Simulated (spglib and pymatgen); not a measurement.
Space group Fd-3m, origin choice 1 (No. 227); a = 6.826 Å, b = 6.826 Å, c = 6.826 Å, α = 90.00°, β = 90.00°, γ = 90.00°

```csv
atom,site,symmetry,x,y,z
Ti,8b,-43m,0.5000,0.5000,0.5000
Cr,16c,.-3m,0.1250,0.1250,0.1250
```

Decompose the zone-centre vibrations into irreducible representations and say which are IR or Raman active.

Point group m-3m, 6 atoms in the primitive cell, 18 modes. Γ = T2g + A2u + Eu + 3T1u + T2u. Acoustic: T1u. IR active: 2T1u. Raman active: T2g. Silent: A2u + Eu + T2u. (Labels as in phonopy's character tables, standard setting.)

Coordinates from mp-1425 of the Materials Project (computed, not measured). (spglib and pymatgen; tolerance 0.01 Å.)
